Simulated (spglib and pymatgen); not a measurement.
Total pair distribution g(r) of the ideal crystal, all pairs weighted alike, broadened by a Gaussian of σ = 0.08 Å:

| r (Å) | g(r) |
|---|---|
| 1.6 | 0.00 |
| 1.7 | 0.01 |
| 1.8 | 0.35 |
| 1.9 | 1.96 |
| 2.0 | 2.38 |
| 2.1 | 1.02 |
| 2.2 | 0.72 |
| 2.3 | 0.51 |
| 2.4 | 1.48 |
| 2.5 | 2.21 |
| 2.6 | 1.78 |
| 2.7 | 0.59 |
| 2.8 | 0.33 |
| 2.9 | 1.41 |
| 3.0 | 1.44 |
| 3.1 | 0.31 |
| 3.2 | 0.01 |
| 3.3 | 0.01 |
| 3.4 | 0.26 |
| 3.5 | 1.61 |
| 3.6 | 2.23 |
| 3.7 | 1.01 |
| 3.8 | 0.83 |
| 3.9 | 0.73 |
| 4.0 | 1.21 |
| 4.1 | 2.04 |
| 4.2 | 1.94 |
| 4.3 | 1.87 |
| 4.4 | 1.34 |
| 4.5 | 0.58 |
| 4.6 | 0.46 |
| 4.7 | 0.13 |
| 4.8 | 0.09 |
| 4.9 | 0.31 |
| 5.0 | 0.63 |
| 5.1 | 1.07 |
| 5.2 | 1.50 |
| 5.3 | 1.34 |
| 5.4 | 1.30 |
| 5.5 | 1.25 |
| 5.6 | 0.65 |
| 5.7 | 0.56 |
| 5.8 | 0.94 |
| 5.9 | 0.66 |
| 6.0 | 0.79 |

Question: Pick the candidate that matches the pair distribution.
A) Ti(SeO3)2, P2₁/c (No. 14), a = 4.7643 Å, b = 8.3411 Å, c = 6.7997 Å, α = γ = 90.00°, β = 110.73°
B) Tm2Ti2O7, Fd-3m, origin choice 1 (No. 227), a = b = c = 10.0846 Å, α = β = γ = 90.00°
C) Tm4Zr3O12, P-1 (No. 2), a = 6.2635 Å, b = 6.2963 Å, c = 6.4431 Å, α = 99.81°, β = 98.87°, γ = 99.45°
D) LaTmO3, Pnma (No. 62), a = 6.0514 Å, b = 8.4681 Å, c = 5.8571 Å, α = β = γ = 90.00°

Answer: B, Tm2Ti2O7, Fd-3m, origin choice 1 (No. 227), a = b = c = 10.0846 Å, α = β = γ = 90.00°

Other candidates: Tm4Zr3O12, DFT-relaxed, Materials Project mp-1216821; LaTmO3, DFT-relaxed, Materials Project mp-13374; Ti(SeO3)2, DFT-relaxed, Materials Project mp-29260.

Structure: Materials Project mp-38418, relaxed with DFT. By spglib and pymatgen, symprec 0.01 Å.
